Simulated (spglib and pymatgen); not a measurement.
A powder of Hf$_{5}$GaSn$_{3}$ is hexagonal.

Simulated powder pattern, Co Kα, λ = 1.79026 Å (kinematic, ideal powder, no thermal factors, no anomalous dispersion; the 18 strongest lines at most, above 1 %, up to 2θ = 90°):

```csv
2θ (°),I/Imax (%)
30.07,5.6
35.96,9.4
37.15,16
38.70,7.5
41.46,76
42.34,76
43.74,100
54.86,13
62.51,27
66.32,15
66.97,8.0
68.38,19
69.78,11
76.24,9.5
78.42,12
81.91,8.0
86.92,12
88.82,7.3
```

Problem. Assign Miller indices and find the cell.

Solution. Centring P, a = 8.5856 Å, b = 8.5856 Å, c = 5.8002 Å, α = 90.00°, β = 90.00°, γ = 120.00°. Lines: 30.07° (1 1 -2 1), 35.96° (0002), 37.15° (2 1 -3 0), 38.70° (1 0 -1 2), 41.46° (2 1 -3 1), 42.34° (3 0 -3 0), 43.74° (1 1 -2 2), 54.86° (3 1 -4 1), 62.51° (2 2 -4 2), 66.32° (3 2 -5 1), 66.97° (4 1 -5 0), 68.38° (2 1 -3 3), 69.78° (4 0 -4 2), 76.24° (0004), 78.42° (4 1 -5 2), 81.91° (4 2 -6 1), 86.92° (5 1 -6 1), 88.82° (3 2 -5 3). The structure behind the pattern has space group P6₃/mcm (No. 193); the lines alone need not fix it.

The structure is the DFT-relaxed one (GGA, GGA+U or r2SCAN) of Materials Project entry mp-1189978. (spglib and pymatgen; tolerance 0.01 Å.)
